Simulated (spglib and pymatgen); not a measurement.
Space group P6₃mc (No. 186); a = 9.814 Å, b = 9.814 Å, c = 6.239 Å, α = 90.00°, β = 90.00°, γ = 120.00°

```csv
atom,site,symmetry,x,y,z
Y,2b,3m.,0.3333,0.6667,0.4616
Y,6c,.m.,0.1241,0.2482,0.2566
Y,6c,.m.,0.5417,0.0833,0.4416
Rh,6c,.m.,0.3786,0.1893,0.1789
```

**Question.** Generate every atomic position in the conventional cell.

**Answer.** 20 atoms, in fractional coordinates:

```json
[
 {"atom": "Y", "x": "0.3333", "y": "0.6667", "z": "0.4616"},
 {"atom": "Y", "x": "0.6667", "y": "0.3333", "z": "0.9616"},
 {"atom": "Y", "x": "0.1241", "y": "0.2482", "z": "0.2566"},
 {"atom": "Y", "x": "0.1241", "y": "0.8759", "z": "0.2566"},
 {"atom": "Y", "x": "0.2482", "y": "0.1241", "z": "0.7566"},
 {"atom": "Y", "x": "0.7518", "y": "0.8759", "z": "0.2566"},
 {"atom": "Y", "x": "0.8759", "y": "0.1241", "z": "0.7566"},
 {"atom": "Y", "x": "0.8759", "y": "0.7518", "z": "0.7566"},
 {"atom": "Y", "x": "0.0833", "y": "0.5417", "z": "0.9416"},
 {"atom": "Y", "x": "0.4583", "y": "0.5417", "z": "0.9416"},
 {"atom": "Y", "x": "0.4583", "y": "0.9167", "z": "0.9416"},
 {"atom": "Y", "x": "0.5417", "y": "0.0833", "z": "0.4416"},
 {"atom": "Y", "x": "0.5417", "y": "0.4583", "z": "0.4416"},
 {"atom": "Y", "x": "0.9167", "y": "0.4583", "z": "0.4416"},
 {"atom": "Rh", "x": "0.1893", "y": "0.3786", "z": "0.6789"},
 {"atom": "Rh", "x": "0.1893", "y": "0.8107", "z": "0.6789"},
 {"atom": "Rh", "x": "0.3786", "y": "0.1893", "z": "0.1789"},
 {"atom": "Rh", "x": "0.6214", "y": "0.8107", "z": "0.6789"},
 {"atom": "Rh", "x": "0.8107", "y": "0.1893", "z": "0.1789"},
 {"atom": "Rh", "x": "0.8107", "y": "0.6214", "z": "0.1789"}
]
```

Structure: Materials Project mp-1189474, relaxed with DFT. Analysis: spglib and pymatgen, 0.01 Å.
